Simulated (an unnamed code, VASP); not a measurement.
# HC7 (armchair C ribbon N=14 H edges) in two plane-wave programs

One calculation is typed for both programs; each brings its own data sets. How far apart do they land? Of the first pair: The structure shown is the start of the unnamed-code relaxation below; VASP solves that cell, so the two are compared at the walk's first step.

Main program and level: unnamed code; plane waves, with VASP 6.6.1 beside it; PBE.

### 1. Set-up

The cell holds 32 atoms: 28 C and 4 H. Its edges and angles: a = 24.840 Å, b = 7.000 Å, c = 4.260 Å, α = 90.0°, β = 90.0°, γ = 90.0°. Vacuum lies along a and b. The structure's axis is c.

### 2. The unnamed code: relaxation, PBE

The unnamed code runs on its default PAW (the set named soft_2) files.

The two programs are compared at the cell with which this relaxation starts, whose forces are those of its first step.

The input, input.yaml:

```yaml
crystal:
  lattice:
    - [24.84, 0.0, 0.0]
    - [0.0, 7.0, 0.0]
    - [0.0, 0.0, 4.26]
  atoms:
    - { symbol: C, position: [0.178206408, 0.5, 0.0] }
    - { symbol: C, position: [0.277220585, 0.5, 0.0] }
    - { symbol: C, position: [0.376234761, 0.5, 0.0] }
    - { symbol: C, position: [0.475248938, 0.5, 0.0] }
    - { symbol: C, position: [0.574263115, 0.5, 0.0] }
    - { symbol: C, position: [0.673277291, 0.5, 0.0] }
    - { symbol: C, position: [0.772291468, 0.5, 0.0] }
    - { symbol: C, position: [0.178206408, 0.5, 0.333333333] }
    - { symbol: C, position: [0.277220585, 0.5, 0.333333333] }
    - { symbol: C, position: [0.376234761, 0.5, 0.333333333] }
    - { symbol: C, position: [0.475248938, 0.5, 0.333333333] }
    - { symbol: C, position: [0.574263115, 0.5, 0.333333333] }
    - { symbol: C, position: [0.673277291, 0.5, 0.333333333] }
    - { symbol: C, position: [0.772291468, 0.5, 0.333333333] }
    - { symbol: H, position: [0.859103193, 0.5, 0.374413146] }
    - { symbol: H, position: [0.140901771, 0.5, 0.458920188] }
    - { symbol: C, position: [0.227713497, 0.5, 0.5] }
    - { symbol: C, position: [0.326727673, 0.5, 0.5] }
    - { symbol: C, position: [0.42574185, 0.5, 0.5] }
    - { symbol: C, position: [0.524756026, 0.5, 0.5] }
    - { symbol: C, position: [0.623770203, 0.5, 0.5] }
    - { symbol: C, position: [0.72278438, 0.5, 0.5] }
    - { symbol: C, position: [0.821798556, 0.5, 0.5] }
    - { symbol: C, position: [0.227713497, 0.5, 0.833333333] }
    - { symbol: C, position: [0.326727673, 0.5, 0.833333333] }
    - { symbol: C, position: [0.42574185, 0.5, 0.833333333] }
    - { symbol: C, position: [0.524756026, 0.5, 0.833333333] }
    - { symbol: C, position: [0.623770203, 0.5, 0.833333333] }
    - { symbol: C, position: [0.72278438, 0.5, 0.833333333] }
    - { symbol: C, position: [0.821798556, 0.5, 0.833333333] }
    - { symbol: H, position: [0.140901771, 0.5, 0.874413146] }
    - { symbol: H, position: [0.859103193, 0.5, 0.958920188] }
kpoints:
  mp_grid: { grid: [1, 1, 19] }
scf:
  occupations: { method: fermi_dirac, width: 0.05 }
hamiltonian:
  xc: pbe
relax:
  cell: { fix: [a, b, alpha, beta, gamma] }
  max_steps: 60
```

On the command line:

```
> dft run input.yaml --threads 4 --pin off --max-ram 16384MiB --backend cpu --events-out ev --progress --plain --runs-dir out
```

Numbers of over 12 decimals in the logs are rounded to 6 here.

The program printed:

```text
Engine: dft, aarch64-unknown-linux-gnu
Pseudopotentials: kind: paw
Pseudopotential: C, paw, valence charge 4, recommended cutoff 420 eV (normal), C.paw
Pseudopotential: H, paw, valence charge 1, recommended cutoff 420 eV (normal), H.paw
Functional definition: PBE
  parameter kappa = 0.804
  parameter beta = 0.066725
  exchange = pbe_x(kappa = kappa, mu = beta*pi^2/3)
  correlation = pbe_c(beta = beta)
Crystal: 32 atoms, lattice volume = 740.729 Å³
Basis set: ecut = 420 eV, 14479 PW (Γ), exchange–correlation on 360×96×60 points (8 copies of the dense FFT grid, shifted against one another)
Bands: 90, of which v1, the nominal top of the filled ones, is band 58 counted from 1 (57 counted from 0)
Symmetry: 8 space group operations
Space group: Pmma (ITA 51), of the structure as read, at distance tolerance 9.0e-5 Å
k-points: 10 of 19
Non-local potential: C, projectors of the file, l = 0: 2, l = 1: 2, l = 2: 1
Non-local potential: H, projectors of the file, l = 0: 2, l = 1: 1
PAW form: soft (Blöchl's): semilocal exchange-correlation on the pseudo side does not see the compensation charge
PAW one-centre angular grid: C, 110 points (default); XC on 64 Gauss nodes
PAW one-centre angular grid: H, 110 points (default); XC on 64 Gauss nodes
Initial density: superposition of atomic densities (neutral atoms: chi_scale 0, normalization atom), corrected by the library's trained network
Initial wavefunctions: pseudopotential atomic-orbital guess
Functional: x = pbe(κ = 0.804, μ = 0.219515), c = pbe(β = 0.066725)
SCF iter   1: F=—  HF=-7089.367905 eV  |F-HF|=—  |Δ(HF+E_count)|=         —  Δρ=2.57e-3  dr2=1.51e-1  ethr=1.77e-3  ⟨swp⟩=10.0  Hψ=5232  notcnv=0  defer=177
preconditioner: auto → LDOS  [insulator: Δε(μ)=0.138 eV  Ē_g=14.463 eV  σ=0.050 eV  W_gap=0.60  n_scr=116 (ndim 8)  ℏωp=14.7 eV  f_vac=0.584  D(μ)=0.68/eV (n_scr^D=2)  ε∞_Penn≈2.0  β→1.0]
SCF iter   2: F=—  HF=-7089.392873 eV  |F-HF|=—  |Δ(HF+E_count)|=   2.50e-2  Δρ=2.72e-3  dr2=2.42e-1  ethr=1.30e-4  ⟨swp⟩=3.2  Hψ=1774  notcnv=0  defer=245
SCF iter   3: F=—  HF=-7089.345434 eV  |F-HF|=—  |Δ(HF+E_count)|=   4.74e-2  Δρ=1.21e-3  dr2=2.95e-2  ethr=1.30e-4  ⟨swp⟩=2.6  Hψ=1272  notcnv=0  defer=245
SCF iter   4: F=—  HF=-7089.338431 eV  |F-HF|=—  |Δ(HF+E_count)|=   7.00e-3  Δρ=2.81e-4  dr2=1.12e-3  ethr=2.54e-5  ⟨swp⟩=2.4  Hψ=1271  notcnv=0  defer=245
SCF iter   5: F=—  HF=-7089.338241 eV  |F-HF|=—  |Δ(HF+E_count)|=   1.90e-4  Δρ=6.63e-5  dr2=3.63e-5  ethr=9.66e-7  ⟨swp⟩=2.0  Hψ=1234  notcnv=0  defer=245
SCF iter   6: F=—  HF=-7089.338496 eV  |F-HF|=—  |Δ(HF+E_count)|=   2.55e-4  Δρ=2.43e-5  dr2=6.48e-6  ethr=3.13e-8  ⟨swp⟩=2.0  Hψ=1336  notcnv=0  defer=245
SCF iter   7: F=—  HF=-7089.338504 eV  |F-HF|=—  |Δ(HF+E_count)|=   8.22e-6  Δρ=7.37e-6  dr2=2.14e-7  ethr=5.59e-9  ⟨swp⟩=2.0  Hψ=1082  notcnv=0  defer=245
SCF iter   8: F=-7089.338505 eV  HF=-7089.338505 eV  |F-HF|=2.00e-8  |Δ(HF+E_count)|=   8.24e-7  Δρ=2.41e-6  dr2=2.05e-8  ethr=8.62e-11  ⟨swp⟩=4.2  Hψ=2678  notcnv=0
SCF 1 converged in 8 iterations: F = -7089.338505 eV  dr2 = 2.05e-8
  greatest PAW one-centre occupation: 0.674 electrons in one spin orbital (limit 2), on the C atom at site 28 (counted from 0), in its partial waves of l = 0
relax step   1: F+E_penalty+E_count = -7089.33850481 eV  Δ(F+E_penalty+E_count) = +0.000e0 eV  max|allowed force component| = 2.398e0 eV/Å  Δτ_max = 0.0000 Å  P = +0.715 GPa  Ω = 740.729 Å³  fix = [a, b, alpha, beta, gamma]  reactions: a +0.878, b +0.115 GPa  (8 SCF iters, dr2 threshold 1.00e-7 eV, accepted)
[...]
relax step   4: F+E_penalty+E_count = -7089.55293044 eV  Δ(F+E_penalty+E_count) = -8.669e-5 eV  max|allowed force component| = 9.855e-3 eV/Å  Δτ_max = 0.0020 Å  P = +0.034 GPa  Ω = 745.182 Å³  energy of the carried Pulay correction = -5.337e-3 eV  fix = [a, b, alpha, beta, gamma]  reactions: a -0.003, b +0.108 GPa  (5 SCF iters, dr2 threshold 1.78e-7 eV, accepted)
[...]
relax step   5: F+E_penalty+E_count = -7089.55805852 eV  Δ(F+E_penalty+E_count) = -5.128e-3 eV  max|allowed force component| = 9.565e-3 eV/Å  Δτ_max = 0.0000 Å  P = +0.043 GPa  Ω = 745.182 Å³  fix = [a, b, alpha, beta, gamma]  reactions: a -0.006, b +0.131 GPa  stress off target by 4.01e-3 GPa on what of the cell is left free  SCF on the basis re-selected at this cell (its energy is not comparable with the rows above)  (6 SCF iters)
basis re-selected at this cell: Δ(F+E_penalty+E_count) = -5.128e-3 eV, ΔP = +0.009 GPa vs the last step (what re-selecting the basis moved, of the pressure what is left beyond the Pulay correction that the steps carried, after the strain that the cell walked since its last selection, with what the two solves' SCF thresholds leave and, on support functions, any second-order correction that the steps lacked; it is no m [...]
SCF converged after 6 iterations
Free energy (F): -7089.558059 eV
Harris-Foulkes:  -7089.558059 eV  (|F-HF|=2.91e-11)
Internal energy: -7089.552787 eV  (E = F + TS)
E sigma→0 (E₀):  -7089.555423 eV
Entropy (-TS):   -0.005271 eV (-0.165 meV/atom)
Fermi energy:    -0.210581 eV
--- Per-component energies (eV) ---
  E_band       = -1067.916953
  E_kinetic    = 2595.182854
  E_local      = -25893.445481  (includes V_loc(G=0)·N_el)
  E_nonlocal   = 771.236690
  E_hartree    = 11679.634249
  E_xc         = -1377.769979
  E_vxc        = -1707.097469  (∫ρ·V_xc dr)
  E_paw        = -2783.707957  (= ΣΔE_a)
  E_vpaw       = -193.056566  (= ΣTr[D̂ρ^β])
  E_aug_tail   = -0.005340  (compensation charges beyond the density's cutoff)
  E_ewald      = 7919.322176
  E_smearing   = -0.005271  (= −TS)
  E_closure    = 0.000000  (closes the sum)
  Σ components = -7089.558059   (vs F -7089.558059, Δ=0.00e0)
--- Forces (eV/Å), atoms counted from 1 ---
  atom   1  C     -0.00421347     0.00000000     0.00956467
  atom   2  C     -0.00439137     0.00000000    -0.00340420
  atom   3  C      0.00053916     0.00000000    -0.00435700
  atom   4  C      0.00127113     0.00000000    -0.00083018
  atom   5  C      0.00197662    -0.00000000    -0.00641807
  atom   6  C     -0.00318116     0.00000000     0.00075855
  atom   7  C     -0.00220204     0.00000000    -0.00870422
  atom   8  C     -0.00421347     0.00000000    -0.00956467
  atom   9  C     -0.00439137     0.00000000     0.00340420
  atom  10  C      0.00053916    -0.00000000     0.00435700
  atom  11  C      0.00127113     0.00000000     0.00083018
  atom  12  C      0.00197662    -0.00000000     0.00641807
  atom  13  C     -0.00318116     0.00000000    -0.00075855
  atom  14  C     -0.00220204    -0.00000000     0.00870422
  atom  15  H     -0.00434857     0.00000000    -0.00274402
  atom  16  H      0.00434857     0.00000000     0.00274402
  atom  17  C      0.00220204     0.00000000    -0.00870422
  atom  18  C      0.00318116     0.00000000     0.00075855
  atom  19  C     -0.00197662    -0.00000000    -0.00641807
  atom  20  C     -0.00127113     0.00000000    -0.00083018
  atom  21  C     -0.00053916     0.00000000    -0.00435700
  atom  22  C      0.00439137     0.00000000    -0.00340420
  atom  23  C      0.00421347     0.00000000     0.00956467
  atom  24  C      0.00220204     0.00000000     0.00870422
  atom  25  C      0.00318116     0.00000000    -0.00075855
  atom  26  C     -0.00197662    -0.00000000     0.00641807
  atom  27  C     -0.00127113     0.00000000     0.00083018
  atom  28  C     -0.00053916    -0.00000000     0.00435700
  atom  29  C      0.00439137     0.00000000     0.00340420
  atom  30  C      0.00421347     0.00000000    -0.00956467
  atom  31  H      0.00434857     0.00000000    -0.00274402
  atom  32  H     -0.00434857     0.00000000     0.00274402
  max |Σ_I F_I| component: 4.77e-18 eV/Å
--- Stress (GPa, compression-positive) ---
       -0.006057       0.000000       0.000000
        0.000000       0.131128       0.000000
        0.000000       0.000000       0.004013
  P = ⅓ Tr σ = 0.0430 GPa (0.430 kbar)
--- Relaxed structure (4 steps of the walk, 4 accepted, 1 SCFs on fresh bases) ---
  F+E_penalty+E_count = -7089.55805852 eV   max|allowed force component| = 9.565e-3 eV/Å   (the final SCF, on the basis selected at the relaxed cell)
  cell:  # Å, volume = 745.1823 Å³
    - [24.84, 0.0, 0.0]
    - [0.0, 7.0, 0.0]
    - [0.0, 0.0, 4.285613]
  atoms:
    - { symbol: C, position: [0.178473, 0.500000, 0.00686633] }
    - { symbol: C, position: [0.276548, 0.500000, -0.000143614] }
    - { symbol: C, position: [0.375955, 0.500000, -7.10812077853324e-5] }
    - { symbol: C, position: [0.475193, 0.500000, 0.000232979] }
    - { symbol: C, position: [0.574461, 0.500000, 5.67125946760415e-5] }
    - { symbol: C, position: [0.673630, 0.500000, 0.000663787] }
    - { symbol: C, position: [0.773003, 0.500000, -0.00096809] }
    - { symbol: C, position: [0.178473, 0.500000, 0.326467] }
    - { symbol: C, position: [0.276548, 0.500000, 0.333477] }
    - { symbol: C, position: [0.375955, 0.500000, 0.333404] }
    - { symbol: C, position: [0.475193, 0.500000, 0.333100] }
    - { symbol: C, position: [0.574461, 0.500000, 0.333277] }
    - { symbol: C, position: [0.673630, 0.500000, 0.332670] }
    - { symbol: C, position: [0.773003, 0.500000, 0.334301] }
    - { symbol: H, position: [0.860090, 0.500000, 0.386778] }
    - { symbol: H, position: [0.139910, 0.500000, 0.446555] }
    - { symbol: C, position: [0.226997, 0.500000, 0.499032] }
    - { symbol: C, position: [0.326370, 0.500000, 0.500664] }
    - { symbol: C, position: [0.425539, 0.500000, 0.500057] }
    - { symbol: C, position: [0.524807, 0.500000, 0.500233] }
    - { symbol: C, position: [0.624045, 0.500000, 0.499929] }
    - { symbol: C, position: [0.723452, 0.500000, 0.499856] }
    - { symbol: C, position: [0.821527, 0.500000, 0.506866] }
    - { symbol: C, position: [0.226997, 0.500000, 0.834301] }
    - { symbol: C, position: [0.326370, 0.500000, 0.832670] }
    - { symbol: C, position: [0.425539, 0.500000, 0.833277] }
    - { symbol: C, position: [0.524807, 0.500000, 0.833100] }
    - { symbol: C, position: [0.624045, 0.500000, 0.833404] }
    - { symbol: C, position: [0.723452, 0.500000, 0.833477] }
    - { symbol: C, position: [0.821527, 0.500000, 0.826467] }
    - { symbol: H, position: [0.139910, 0.500000, 0.886778] }
    - { symbol: H, position: [0.860090, 0.500000, 0.946555] }
```

It took 47 s on 4 threads of Arm Neoverse V2, shared host; peak memory 2 GiB.

### 3. VASP: single point, PBE, start cell, pair 1

The same cell, functional, mesh and smearing now go to VASP, with its own data sets.

Lines of VASP's logs that name or quote its potential files are left out.

The input, INCAR:

```
SYSTEM = HC7
PREC = Accurate
ENCUT = 520
EDIFF = 1E-06
NELM = 120
ISMEAR = -1
SIGMA = 0.05
LREAL = Auto
ALGO = Normal
GGA = PE
NBANDS = 80
LORBIT = 11
LWAVE = .FALSE.
LCHARG = .FALSE.
ISIF = 2
LASPH = .TRUE.
GGA_COMPAT = .FALSE.
EFERMI = MIDGAP
KPAR = 4
```

The input, POSCAR:

```
HC7
1.0
   24.8400000000      0.0000000000      0.0000000000
    0.0000000000      7.0000000000      0.0000000000
    0.0000000000      0.0000000000      4.2600000000
C H
28 4
Direct
    0.1782039452      0.5000000000      0.0000000000
    0.2772181159      0.5000000000      0.0000000000
    0.3762322866      0.5000000000      0.0000000000
    0.4752464573      0.5000000000      0.0000000000
    0.5742606280      0.5000000000      0.0000000000
    0.6732747987      0.5000000000      0.0000000000
    0.7722889694      0.5000000000      0.0000000000
    0.1782039452      0.5000000000      0.3333333333
    0.2772181159      0.5000000000      0.3333333333
    0.3762322866      0.5000000000      0.3333333333
    0.4752464573      0.5000000000      0.3333333333
    0.5742606280      0.5000000000      0.3333333333
    0.6732747987      0.5000000000      0.3333333333
    0.7722889694      0.5000000000      0.3333333333
    0.2277110306      0.5000000000      0.5000000000
    0.3267252013      0.5000000000      0.5000000000
    0.4257393720      0.5000000000      0.5000000000
    0.5247535427      0.5000000000      0.5000000000
    0.6237677134      0.5000000000      0.5000000000
    0.7227818841      0.5000000000      0.5000000000
    0.8217960548      0.5000000000      0.5000000000
    0.2277110306      0.5000000000      0.8333333333
    0.3267252013      0.5000000000      0.8333333333
    0.4257393720      0.5000000000      0.8333333333
    0.5247535427      0.5000000000      0.8333333333
    0.6237677134      0.5000000000      0.8333333333
    0.7227818841      0.5000000000      0.8333333333
    0.8217960548      0.5000000000      0.8333333333
    0.8591007246      0.5000000000      0.3744131455
    0.1408992754      0.5000000000      0.4589201878
    0.1408992754      0.5000000000      0.8744131455
    0.8591007246      0.5000000000      0.9589201878
```

The input, KPOINTS:

```
Automatic mesh
0
Gamma
1 1 19
0 0 0
```

Potentials, in the order of the species: C and H (PBE family, release 64).

On the command line:

```
> mpirun -np 4 vasp_std
```

The program printed:

```text
[banner, memory and clock lines left out]
running    4 mpi-ranks, on    1 nodes
[...]
LDA part: xc-table for (Slater+PW92), standard interpolation
 POSCAR, INCAR and KPOINTS ok, starting setup
[...]
entering main loop
       N       E                     dE             d eps       ncg     rms          rms(c)
DAV:   1     0.880384206004E+03    0.88038E+03   -0.48550E+04  1624   0.117E+03
DAV:   2    -0.152749532719E+03   -0.10331E+04   -0.98605E+03  2288   0.280E+02
DAV:   3    -0.287924778324E+03   -0.13518E+03   -0.13438E+03  1928   0.105E+02
DAV:   4    -0.291889855954E+03   -0.39651E+01   -0.39546E+01  2016   0.217E+01
[...]
DAV:  21    -0.271324620459E+03   -0.26670E-05   -0.25083E-07  1184   0.152E-03    0.565E-04
DAV:  22    -0.271324621472E+03   -0.10135E-05   -0.97141E-08  1144   0.928E-04    0.978E-05
DAV:  23    -0.271324621743E+03   -0.27120E-06   -0.32979E-08  1112   0.486E-04
   1 F= -.27132462E+03 E0= -.27132201E+03  d E =-.522487E-02
```

Hardware: 4 MPI ranks of AMD EPYC 7R43 (Zen 3), shared host.

OUTCAR, selected parts (step 3):

```text
  Total        4.9990631      0.3140503      6.3467616      0.0000000      0.0000000      0.0000000
  in kB       10.8128448      0.6792827     13.7278820      0.0000000      0.0000000      0.0000000
  external PRESSURE =       8.4066698 kB  Pullay stress =       0.0000000 kB

 POSITION                                       TOTAL-FORCE (eV/Angst)
 -----------------------------------------------------------------------------------
      4.42659      3.50000      0.00000         0.916336      0.000000      2.380621
      6.88610      3.50000      0.00000        -0.281508     -0.000000      0.004801
      9.34561      3.50000      0.00000         0.021399      0.000000     -0.054003
     11.80512      3.50000      0.00000         0.011281      0.000000      0.050024
     14.26463      3.50000      0.00000         0.050119      0.000000     -0.008842
     16.72415      3.50000      0.00000        -0.126965     -0.000000      0.197610
     19.18366      3.50000      0.00000         0.405995     -0.000000     -0.570532
      4.42659      3.50000      1.42000         0.916336     -0.000000     -2.380621
      6.88610      3.50000      1.42000        -0.281508     -0.000000     -0.004801
      9.34561      3.50000      1.42000         0.021399      0.000000      0.054003
     11.80512      3.50000      1.42000         0.011281     -0.000000     -0.050024
     14.26463      3.50000      1.42000         0.050119     -0.000000      0.008842
     16.72415      3.50000      1.42000        -0.126965     -0.000000     -0.197610
     19.18366      3.50000      1.42000         0.405995     -0.000000      0.570532
[...]
-----------------------------------------------------------------------------------
    total drift:                               -0.000000      0.000000      0.000119

  FREE ENERGIE OF THE ION-ELECTRON SYSTEM (eV)
  ---------------------------------------------------
  free  energy   TOTEN  =      -271.3246217432 eV

  energy  without entropy=     -271.3193968688  energy(sigma->0) =     -271.32200931

[... 3 further parts left out ...]
[key lines of the parts left out:]
E-fermi :  -0.9509
```

### 4. Side by side

Known differences besides the potentials themselves: the cutoff is 420 eV in the unnamed code and 520 eV in VASP (PREC = Accurate, projectors in real space). Total energies have different zeros and are not compared.

Forces on 7 of the 32 atoms, those with the largest forces and the largest differences (eV/Å; atoms numbered as in POSCAR):

| atom | unnamed code x, y, z | VASP x, y, z |
| --- | --- | --- |
| C1 | 0.940, 0.000, 2.398 | 0.916, 0.000, 2.381 |
| C7 | 0.411, 0.000, -0.573 | 0.406, 0.000, -0.571 |
| C8 | 0.940, 0.000, -2.398 | 0.916, 0.000, -2.381 |
| C14 | 0.411, 0.000, 0.573 | 0.406, 0.000, 0.571 |
| C21 | -0.940, 0.000, 2.398 | -0.916, 0.000, 2.381 |
| C22 | -0.411, 0.000, 0.573 | -0.406, 0.000, 0.571 |
| C28 | -0.940, 0.000, -2.398 | -0.916, 0.000, -2.381 |

The forces differ by 6.9 meV/Å r.m.s., which is 1.2 % of the r.m.s. force of 0.557 eV/Å (both taken over all components).

### 5. The unnamed code: relaxation, PBE

This run makes the geometry at which the two programs are then compared. The cell compared in this pair holds 745.18 Å³, against 740.73 Å³ for the pair before.

The structure compared here is the end of the unnamed-code relaxation.

This is the run of step 2 again, met here at its other cell.

(Continued in part 2 of 2.)

[Lines on the potential files, build, host, timing and source positions are cut from VASP's logs without a mark.]

[Logs are printed without paths, hosts, clocks, repeated set-up lines and the standing remarks that a program may print on its own settings, such as how far it seeks lower states.]

[Hosts, paths, dates, database ids (printed as entryN), source tags and the programs' standing remarks are cut or masked in the printed files.]

[VASP runs that did not converge can be left out without a line of their own.]
